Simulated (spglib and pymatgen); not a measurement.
**Nb3VS6 in P6₃22**

Space group P6₃22 (No. 182); a = 5.820 Å, b = 5.820 Å, c = 12.239 Å, α = 90.00°, β = 90.00°, γ = 120.00°

```csv
atom,site,symmetry,x,y,z
Nb,4f,3..,0.6667,0.3333,0.0023
Nb,2a,32.,0.0000,0.0000,0.0000
V,2c,3.2,0.3333,0.6667,0.2500
S,12i,1,0.0029,0.3343,0.3716
```

The cell is strained by -3 % along [100]; perpendicular directions and fractional coordinates are kept.

Q: Give the symmetry of the changed crystal and its independent sites.

A: Orthorhombic, point group 222 (order 4, from 12), Pearson symbol oS40. Sites in one of the equivalent settings:

Space group C222₁ (No. 20); a = 5.6452 Å, b = 10.0803 Å, c = 12.2390 Å, α = 90.00°, β = 90.00°, γ = 90.00°

| atom | site | symmetry | x | y | z |
|---|---|---|---|---|---|
| Nb | 8c | 1 | 0.0000 | 0.6667 | 0.0023 |
| Nb | 4a | 2.. | 0.0000 | 0.0000 | 0.0000 |
| V | 4b | .2. | 0.0000 | 0.3333 | 0.2500 |
| S | 8c | 1 | 0.3314 | 0.3343 | 0.3716 |
| S | 8c | 1 | 0.1643 | 0.1672 | 0.1284 |
| S | 8c | 1 | 0.1671 | 0.4985 | 0.1284 |

Coordinates from mp-15958 of the Materials Project (computed, not measured). Analysis: spglib and pymatgen, 0.01 Å.
